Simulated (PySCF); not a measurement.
Gas-phase reaction: H2Te + 6 F = TeF6 + H2

Energies from PySCF, thermal terms from the rigid-rotor harmonic-oscillator model, ideal gas at 1 bar. † marks an energy on the PBE0/def2-TZVP geometry and frequencies; other levels use their own. MP2 and CCSD(T) freeze the core. Open shells (unrestricted): F (multiplicity 2, electronic degeneracy 6); the rest are closed-shell singlets. Spin-orbit splitting is ignored; it lowers the true energy and changes the entropy of F. B3LYP is the form with VWN-RPA correlation. Te: scalar-relativistic def2 core potential, no spin-orbit coupling. MP2 isn't extrapolated to the basis-set limit; its ΔH°(298 K) is -1747.7 kJ in def2-SVP and -1992.3 kJ in def2-TZVPP. CCSD(T) isn't extrapolated to the basis-set limit. The harmonic model lacks anharmonicity and excited electronic states, which grow with temperature; levels with a mode under 35 cm⁻¹ are left out.

```tsv
level	ΔE electronic, kJ	ΔH°(298 K), kJ	ΔS°(298 K), J/K	ΔG°(2500 K), kJ
B3LYP/def2-TZVP†	-1864	-1845	-724	-50
BLYP/def2-TZVP†	-1944	-1924	-724	-129
CCSD(T)/def2-SVP†	-1589	-1569	-724	226
HF/def2-TZVP†	-1061	-1041	-724	754
MP2/def2-TZVPP†	-2012	-1992	-724	-197
PBE/def2-SVP	-1959	-1941	-713	-180
PBE0/def2-SVP†	-1705	-1686	-724	109
PBE0/def2-TZVP	-1879	-1860	-724	-65
LDA/def2-TZVP†	-2480	-2461	-724	-665
ωB97M-V/def2-TZVP†	-1932	-1913	-724	-117
ωB97X-V/def2-TZVP†	-1942	-1922	-724	-127
```
ΔH° is lowest at LDA/def2-TZVP† and highest at HF/def2-TZVP†. No reference value is set beside these.
